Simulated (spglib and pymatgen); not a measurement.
**LiGdSn structure problem**

Here is the system:

```cif
data_Gd8Li8Sn8
_chemical_formula_sum 'Li8 Gd8 Sn8'
_space_group_name_H-M_alt 'P 1'
_space_group_IT_number 1
_cell_length_a 9.45485
_cell_length_b 9.45485
_cell_length_c 7.45553
_cell_angle_alpha 90.000
_cell_angle_beta 90.000
_cell_angle_gamma 120.000
loop_
_space_group_symop_operation_xyz
  'x, y, z'
loop_
_atom_site_label
_atom_site_type_symbol
_atom_site_fract_x
_atom_site_fract_y
_atom_site_fract_z
_atom_site_occupancy
Li1 Li 0.16725 0.33450 0.71014 1
Li2 Li 0.83275 0.16725 0.21014 1
Li3 Li 0.66550 0.83275 0.71014 1
Li4 Li 0.83275 0.66550 0.21014 1
Li5 Li 0.16725 0.83275 0.71014 1
Li6 Li 0.33450 0.16725 0.21014 1
Li7 Li 0.33333 0.66667 0.33568 1
Li8 Li 0.66667 0.33333 0.83568 1
Gd1 Gd 0.51331 0.02662 0.50524 1
Gd2 Gd 0.48669 0.51331 0.00524 1
Gd3 Gd 0.97338 0.48669 0.50524 1
Gd4 Gd 0.48669 0.97338 0.00524 1
Gd5 Gd 0.51331 0.48669 0.50524 1
Gd6 Gd 0.02662 0.51331 0.00524 1
Gd7 Gd 0.00000 0.00000 0.49843 1
Gd8 Gd 0.00000 0.00000 0.99843 1
Sn1 Sn 0.16674 0.33348 0.27229 1
Sn2 Sn 0.83326 0.16674 0.77229 1
Sn3 Sn 0.66652 0.83326 0.27229 1
Sn4 Sn 0.83326 0.66652 0.77229 1
Sn5 Sn 0.16674 0.83326 0.27229 1
Sn6 Sn 0.33348 0.16674 0.77229 1
Sn7 Sn 0.33333 0.66667 0.73165 1
Sn8 Sn 0.66667 0.33333 0.23165 1
```

Q: What is the symmetry of this crystal? Give space group, standard cell and sites.

A: Hexagonal, point group 6mm, Pearson symbol hP24; the primitive cell holds 24 atoms. Sites, in one of the equivalent choices of origin:

Space group P6₃mc (No. 186); a = b = 9.455 Å, c = 7.456 Å, α = β = 90.00°, γ = 120.00°

```json
[
 {"atom": "Li", "site": "6c", "symmetry": ".m.", "x": "0.3345", "y": "0.1673", "z": "0.2101"},
 {"atom": "Li", "site": "2b", "symmetry": "3m.", "x": "0.3333", "y": "0.6667", "z": "0.3357"},
 {"atom": "Gd", "site": "6c", "symmetry": ".m.", "x": "0.0266", "y": "0.5133", "z": "0.0052"},
 {"atom": "Gd", "site": "2a", "symmetry": "3m.", "x": "0.0000", "y": "0.0000", "z": "0.4984"},
 {"atom": "Sn", "site": "6c", "symmetry": ".m.", "x": "0.1667", "y": "0.3335", "z": "0.2723"},
 {"atom": "Sn", "site": "2b", "symmetry": "3m.", "x": "0.6667", "y": "0.3333", "z": "0.2317"}
]
```

The structure is the DFT-relaxed one (GGA, GGA+U or r2SCAN) of Materials Project entry mp-1191877. By spglib and pymatgen, symprec 0.01 Å.
